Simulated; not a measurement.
**ZrSi$_{2}$ in P6/mmm**

```cif
data_Si2Zr
_chemical_formula_sum 'Zr1 Si2'
_space_group_name_H-M_alt 'P6/mmm'
_space_group_IT_number 191
_space_group_name_Hall '-P 6 2'
_cell_length_a 4.03496
_cell_length_b 4.03496
_cell_length_c 3.56041
_cell_angle_alpha 90.000
_cell_angle_beta 90.000
_cell_angle_gamma 120.000
loop_
_atom_site_label
_atom_site_type_symbol
_atom_site_symmetry_multiplicity
_atom_site_Wyckoff_symbol
_atom_site_fract_x
_atom_site_fract_y
_atom_site_fract_z
_atom_site_occupancy
Zr1 Zr 1 a 0.00000 0.00000 0.00000 1
Si1 Si 2 d 0.33333 0.66667 0.50000 1
```

Question: How many optical modes are there at Γ, of which symmetry, and which show in IR and Raman spectra?

Answer: Point group 6/mmm, 3 atoms in the primitive cell, 9 modes. Γ = B1g + E2g + 2A2u + 2E1u. Acoustic: A2u + E1u. IR active: A2u + E1u. Raman active: E2g. Silent: B1g. (Labels as in phonopy's character tables, standard setting.)

Cell and atoms are relaxed ones (PBE, not spin-polarised, no dispersion term). This is a model phase: the elements were set into a structure type, and it need not exist. (spglib and pymatgen; tolerance 0.01 Å.)
